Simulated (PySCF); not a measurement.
Gas-phase reaction: Na₂(OH)₂ = Na₂ + 2 OH

Energies from PySCF, thermal terms from the rigid-rotor harmonic-oscillator model, ideal gas at 1 bar. The comparison is the NASA 1993 polynomial table, which mixes measured and estimated data. After a fit of one offset per element over all species, the range-separated, M06-2X, PBE0/def2-QZVP and CCSD(T)/def2-TZVPP enthalpies, where run, lie to one side of the table for Na₂ (-22 kJ/mol): a fault of the table's entry, another state or a shared error of the levels is possible; this was not checked at source. † marks an energy on the PBE0/def2-TZVP geometry and frequencies; other levels use their own. CCSD(T) freezes the core. Open shells (unrestricted): OH (multiplicity 2); the rest are closed-shell singlets. Spin-orbit splitting is ignored; it lowers the true energy and changes the entropy of OH. For Na the outer core is correlated in a valence basis, which is rough. CCSD(T) isn't extrapolated to the basis-set limit. The table's entry may be an old estimate for Na₂(OH)₂, Na₂, OH (not checked at source).

```
level                ΔH°(298 K), kJ
-------------------  --------------
table                         828.3
CCSD(T)/def2-SVP†             774.9
CCSD(T)/def2-TZVPP†               …
HF/def2-TZVP†                 550.2
PBE/def2-SVP                      …
ωB97M-V/def2-TZVP†                …
```

Q: Fill in the missing entries.

A: 
- CCSD(T)/def2-TZVPP†, ΔH°(298 K), kJ: 796.5
- PBE/def2-SVP, ΔH°(298 K), kJ: 827.2
- ωB97M-V/def2-TZVP†, ΔH°(298 K), kJ: 817.7
